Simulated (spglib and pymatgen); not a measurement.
## Ni3BO5: one structure

Space group Pbam (No. 55); a = 9.044 Å, b = 12.155 Å, c = 2.939 Å, α = 90.00°, β = 90.00°, γ = 90.00°

```csv
atom,site,symmetry,x,y,z
Ni,2d,..2/m,0.0000,0.5000,0.5000
Ni,4g,..m,0.2411,0.3862,0.0000
Ni,2a,..2/m,0.0000,0.0000,0.0000
Ni,4h,..m,0.0014,0.2200,0.5000
B,4g,..m,0.2763,0.1391,0.0000
O,4g,..m,0.3520,0.0412,0.0000
O,4h,..m,0.1104,0.3566,0.5000
O,4g,..m,0.3529,0.2370,0.0000
O,4h,..m,0.3856,0.4204,0.5000
O,4g,..m,0.1237,0.1407,0.0000
```

Primitive lattice vectors (Å):
```
 9.0442   0.0000   0.0000
 0.0000  12.1550   0.0000
 0.0000   0.0000   2.9387
```

Q: Give the reciprocal lattice vectors (with 2π) and the volume of the Brillouin zone.

A: rows in 1/Å:
```
0.6947  0.0000  0.0000
0.0000  0.5169  0.0000
0.0000  0.0000  2.1381
```

Zone volume 0.7678 Å⁻³.

Q: Reduce the Γ-centred 3×2×8 Monkhorst–Pack mesh by symmetry and time reversal: how many points are left?

A: 20 of 48.

Coordinates from mp-1210020 of the Materials Project (computed, not measured). Analysis: spglib and pymatgen, 0.01 Å.
